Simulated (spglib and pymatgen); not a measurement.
## NdCoSi$_{2}$: one structure

This cell was written in a non-standard basis with a shifted origin.

```
NdCoSi2
1.0
   -1.51380   -11.42346    12.23435
   -4.42943     2.37942    -7.86798
   -2.32652    -2.87186    -1.63447
Co Nd Si
2 2 4
Cartesian
 -7.47897 -11.43269   3.26598
 -6.61118  -6.88774  -0.95893
 -6.78232  -5.08703  -3.87929
 -5.79404  -1.80994  -6.04801
 -5.50329  -4.86927  -1.08644
 -4.74655   0.84417  -7.20639
 -5.26431  -7.38379   2.99155
 -6.49932  -8.06478   0.94997
```

Problem. Determine the space group and list the independent atoms.

Solution. Orthorhombic, point group mmm, Pearson symbol oS16; the primitive cell holds 8 atoms. Sites, in one of the equivalent choices of origin:

Space group Cmcm (No. 63); a = 4.1574 Å, b = 16.3136 Å, c = 4.0413 Å, α = β = γ = 90.00°

```tsv
atom	site	symmetry	x	y	z
Nd	4c	m2m	0.0000	0.1077	0.7500
Co	4c	m2m	0.0000	0.6818	0.2500
Si	4c	m2m	0.0000	0.2501	0.2500
Si	4c	m2m	0.0000	0.5441	0.2500
```

Structure: Materials Project mp-5170, relaxed with DFT. Worked out with spglib and pymatgen to 0.01 Å.
